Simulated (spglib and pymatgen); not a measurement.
# GdB2Rh2C in I4/mmm

```cif
data_C2B4Gd2Rh4
_chemical_formula_sum 'Gd2 B4 Rh4 C2'
_space_group_name_H-M_alt 'I4/mmm'
_space_group_IT_number 139
_space_group_name_Hall '-I 4 2'
_cell_length_a 3.82027
_cell_length_b 3.82027
_cell_length_c 10.37084
_cell_angle_alpha 90.000
_cell_angle_beta 90.000
_cell_angle_gamma 90.000
loop_
_atom_site_label
_atom_site_type_symbol
_atom_site_symmetry_multiplicity
_atom_site_Wyckoff_symbol
_atom_site_fract_x
_atom_site_fract_y
_atom_site_fract_z
_atom_site_occupancy
Gd1 Gd 2 a 0.00000 0.00000 0.00000 1
B1 B 4 e 0.00000 0.00000 0.35552 1
Rh1 Rh 4 d 0.00000 0.50000 0.25000 1
C1 C 2 b 0.00000 0.00000 0.50000 1
```

Describe the stacking of atomic layers parallel to (100) and the surface mesh of an ideal cut.

Surface mesh 3.820 Å × 10.371 Å, angle 90.0°, area 39.62 Å². The stacking repeats (up to a lateral shift) every 1.910 Å. Layers (atoms within 0.1 Å grouped), per mesh:

```csv
layer,height (Å),atoms,gap to next (Å)
1,0.00,B2 C Gd Rh2,1.91
```

The structure is the DFT-relaxed one (GGA, GGA+U or r2SCAN) of Materials Project entry mp-19756. (spglib and pymatgen; tolerance 0.01 Å.)
